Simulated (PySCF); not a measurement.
GeH₈N₂Si, SMILES N[SiH2][NH][GeH3].

Geometry optimised at r2SCAN-D4/def2-SVP. This is a generated structure with no PubChem entry under its InChIKey; it may be hypothetical. The values are those of a single conformer.

Vertical ionisation energy (IE) and electron affinity (EA) in eV. Rows of orbital energies are one-electron estimates. Where ΔSCF, EOM or ADC give a negative EA the extra electron is unbound and the value depends on the basis.

```tsv
level	IE	EA
−ε(HOMO), −ε(LUMO), HF/def2-TZVP (PySCF)	10.46	-3.36
−ε(HOMO), −ε(LUMO), PBE/def2-TZVP (PySCF)	5.81	0.36
```
